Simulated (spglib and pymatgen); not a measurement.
# Cs$_{2}$DyCl$_{5}$ in Pnma

Space group Pnma (No. 62); a = 9.560 Å, b = 7.489 Å, c = 15.322 Å, α = β = γ = 90.00°

| atom | site | symmetry | x | y | z |
|---|---|---|---|---|---|
| Cs | 4c | .m. | 0.0262 | 0.7500 | 0.2110 |
| Cs | 4c | .m. | 0.1660 | 0.2500 | 0.4161 |
| Dy | 4c | .m. | 0.1797 | 0.2500 | 0.0659 |
| Cl | 4a | -1 | 0.0000 | 0.0000 | 0.0000 |
| Cl | 8d | 1 | 0.1638 | 0.0056 | 0.6191 |
| Cl | 4c | .m. | 0.2096 | 0.7500 | 0.4081 |
| Cl | 4c | .m. | 0.0182 | 0.2500 | 0.2017 |

The cell is strained by +2 % along [010]; perpendicular directions and fractional coordinates are kept.

Q: Which space group has the crystal after this change?

A: Orthorhombic, point group mmm (order 8, from 8), Pearson symbol oP32. Sites in one of the equivalent settings:

Space group Pnma (No. 62); a = 9.5601 Å, b = 7.6387 Å, c = 15.3218 Å, α = β = γ = 90.00°

```csv
atom,site,symmetry,x,y,z
Cs,4c,.m.,0.0262,0.7500,0.2110
Cs,4c,.m.,0.1660,0.2500,0.4161
Dy,4c,.m.,0.1797,0.2500,0.0659
Cl,4a,-1,0.0000,0.0000,0.0000
Cl,8d,1,0.1638,0.0056,0.6191
Cl,4c,.m.,0.2096,0.7500,0.4081
Cl,4c,.m.,0.0182,0.2500,0.2017
```

The structure is the DFT-relaxed one (GGA, GGA+U or r2SCAN) of Materials Project entry mp-540695. (spglib and pymatgen; tolerance 0.01 Å.)
